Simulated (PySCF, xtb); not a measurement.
FSi, SMILES F[Si] (connectivity only; charge and spin as stated), neutral, multiplicity 2.

Geometry optimised at B3LYP-D3(BJ)/def2-TZVPD.

The numbers are results of IEF-PCM-PBE0/def2-TZVPD run with PySCF, not measurements.

The values are the electrostatic part of the solvation free energy, E(continuum) − E(gas) at the gas-phase geometry, in a cavity of scaled van der Waals radii (PySCF's table); cavitation and dispersion terms are not included. The dipole moment in vacuum is 0.89 D.

Computed values in water (ε = 78.36), acetone (ε = 20.49), 2-propanol (ε = 19.26):
| solvent | ε | ΔG(elec) (kcal/mol) | dipole (D) |
|---|---|---|---|
| water | 78.36 | -1.7 | 1.09 |
| acetone | 20.49 | -1.6 | 1.08 |
| 2-propanol | 19.26 | -1.6 | 1.08 |

For comparison, GFN2-xTB/ALPB(water) (xtb, at the GFN2-xTB geometry, all terms of that model) gives 1.3 kcal/mol.
